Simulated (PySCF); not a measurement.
Gas-phase reaction: WO2Cl2 + Cl2 = WOCl4 + O

Energies from PySCF, thermal terms from the rigid-rotor harmonic-oscillator model, ideal gas at 1 bar. † marks an energy on the PBE0/def2-TZVP geometry and frequencies. CCSD(T) freezes the core. Open shells (unrestricted): O (multiplicity 3); the rest are closed-shell singlets. Spin-orbit splitting is ignored; it lowers the true energy and changes the entropy of O. W: scalar-relativistic def2 core potential, no spin-orbit coupling. CCSD(T) isn't extrapolated to the basis-set limit. Warning, large T1 diagnostic: WO2Cl2, WOCl4 (CCSD(T)/def2-SVP†).

r2SCAN/def2-TZVP† gives ΔH°(298 K) = 259 kJ.

Task: What do BLYP/def2-TZVP†, PBE0/def2-SVP†, CCSD(T)/def2-SVP† give?

Result: BLYP/def2-TZVP†: 317 kJ; PBE0/def2-SVP†: 235 kJ; CCSD(T)/def2-SVP†: 232 kJ. For scale, ΔH°(298 K) is 259 kJ at this level, 271 kJ at ωB97M-V/def2-TZVP†, and runs from 59 to 466 kJ over the 17 levels computed.
